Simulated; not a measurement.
Input and output of a self-consistent single point for Y (P-3m1, 2 atoms in the cell) (unnamed code).

Computed with PBE (plane waves, PAW; the unnamed code).

The change in words: lattice scaled by 0.98; kpoints.mp_grid.grid: 10 10 6 → 18 18 10. Reference geometry:
```xyz
2
Lattice="1.8195 -3.1515 0.0000 1.8195 3.1515 0.0000 0.0000 0.0000 5.7128" Properties=species:S:1:pos:R:3 pbc="T T T"
Y      1.8195     1.0505     1.4782
Y      1.8195    -1.0505     4.2846
```

Reference input (self-consistent single point, DFT, PBE, plane waves, default PAW files): basis.ecutwfc = 30.9 Ry; kpoints.mp_grid.grid = 10 10 6; hamiltonian.xc = pbe; hamiltonian.pseudopotentials = {kind: paw} (the program's default PAW files); scf.occupations.method = gaussian; scf.occupations.width = 0.0073 Ry. This run's input differs from it in these lines:

Input for the unnamed code:
```diff
@@ -2,5 +2,5 @@
   lattice:
-    - [1.819525, -3.151510, 0.000000]
-    - [1.819525, 3.151510, 0.000000]
-    - [0.000000, 0.000000, 5.712810]
+    - [1.783134, -3.088480, 0.000000]
+    - [1.783134, 3.088480, 0.000000]
+    - [0.000000, 0.000000, 5.598554]
   atoms:
@@ -11,3 +11,3 @@
 kpoints:
-  mp_grid: { grid: [10, 10, 6] }
+  mp_grid: { grid: [18, 18, 10] }
 hamiltonian:
```

Output, abridged:

```
SCF iter   1: F=—  HF=-7697.304828 eV  |F-HF|=—  |Δ(HF+E_count)|=         —  Δρ=1.77e-3  dr2=1.73e-3  ethr=1.77e-3  ⟨swp⟩=4.4  Hψ=21683  notcnv=0
all-band conjugate gradients solve this SCF's bands
preconditioner: auto → Kerker (q_TF=auto, 2.298 Å⁻¹)
SCF iter   2: F=—  HF=-7697.305029 eV  |F-HF|=—  |Δ(HF+E_count)|=   2.01e-4  Δρ=1.15e-3  dr2=7.42e-4  ethr=7.85e-6  ⟨swp⟩=2.1  Hψ=10600  notcnv=0
SCF iter   3: F=—  HF=-7697.305236 eV  |F-HF|=—  |Δ(HF+E_count)|=   2.06e-4  Δρ=2.53e-4  dr2=4.96e-5  ethr=3.37e-6  ⟨swp⟩=2.1  Hψ=5842  notcnv=0
SCF iter   4: F=—  HF=-7697.305217 eV  |F-HF|=—  |Δ(HF+E_count)|=   1.85e-5  Δρ=1.45e-4  dr2=9.85e-6  ethr=2.26e-7  ⟨swp⟩=2.4  Hψ=7538  notcnv=0
iter 5 did not close the SCF: its close was put off for the readings that it lacked (scf_convergence_deferred on its scf_iter line)
SCF iter   5: F=-7697.305216 eV  HF=-7697.305216 eV  |F-HF|=6.57e-8  |Δ(HF+E_count)|=   1.28e-6  Δρ=1.38e-5  dr2=5.99e-8  ethr=4.48e-8  ⟨swp⟩=2.2  Hψ=8070  notcnv=0
SCF iter   6: F=-7697.305216 eV  HF=-7697.305216 eV  |F-HF|=7.10e-9  |Δ(HF+E_count)|=   7.46e-8  Δρ=4.79e-6  dr2=1.13e-8  ethr=2.72e-10  ⟨swp⟩=2.3  Hψ=18867  notcnv=0
SCF 1 converged in 6 iterations: F = -7697.305216 eV  dr2 = 1.13e-8
Free energy (F): -7697.305216 eV
Internal energy: -7697.285855 eV  (E = F + TS)
E sigma→0 (E₀):  -7697.295535 eV
Entropy (-TS):   -0.019361 eV (-9.681 meV/atom)
Fermi energy:    10.066484 eV
--- Forces (eV/Å), atoms counted from 1 ---
  atom   1  Y      0.00000000     0.00000000    -0.20018675
  atom   2  Y     -0.00000000    -0.00000000     0.20018675
--- Stress (GPa, compression-positive) ---
        3.031078       0.000000      -0.000000
        0.000000       3.031078      -0.000000
       -0.000000      -0.000000       2.544010
  P = ⅓ Tr σ = 2.8687 GPa (28.687 kbar)
  The stress holds the Pulay correction. Without it, at fixed plane waves, as pw.x and ABINIT print it: P = 2.8646 GPa
```

The run converged in 6 iterations. Against the reference run the free energy rises by 19.0 meV/atom, the pressure goes from 0.11 to 2.87 GPa and the largest force goes from 0.181 to 0.200 eV/Å.

The starting cell has typed, rounded lattice constants, without a prior relaxation at this level. Its lattice was rescaled by up to half a per cent. One atom was moved a little off its site on purpose. For this run, on top of that: lattice scaled by 0.98. The unnamed code's pressure includes its estimate of the finite-basis (Pulay) stress.
